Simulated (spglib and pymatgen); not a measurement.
ZrGeRh in Pnma

Space group Pnma (No. 62); a = 6.633 Å, b = 3.997 Å, c = 7.573 Å, α = 90.00°, β = 90.00°, γ = 90.00°

```tsv
atom	site	symmetry	x	y	z
Zr	4c	.m.	0.0211	0.2500	0.1920
Ge	4c	.m.	0.2336	0.7500	0.3857
Rh	4c	.m.	0.1448	0.2500	0.5670
```

The cell is strained by -3 % along [010]; perpendicular directions and fractional coordinates are kept.

Question: What space group results, and how do the sites split?

Answer: Orthorhombic, point group mmm (order 8, from 8), Pearson symbol oP12. Sites in one of the equivalent settings:

Space group Pnma (No. 62); a = 6.633 Å, b = 3.877 Å, c = 7.573 Å, α = 90.00°, β = 90.00°, γ = 90.00°

```
atom  site  symmetry       x       y       z
----  ----  --------  ------  ------  ------
Zr      4c       .m.  0.0211  0.2500  0.1920
Ge      4c       .m.  0.2336  0.7500  0.3857
Rh      4c       .m.  0.1448  0.2500  0.5670
```

Structure: Materials Project mp-1101959, relaxed with DFT. Worked out with spglib and pymatgen to 0.01 Å.
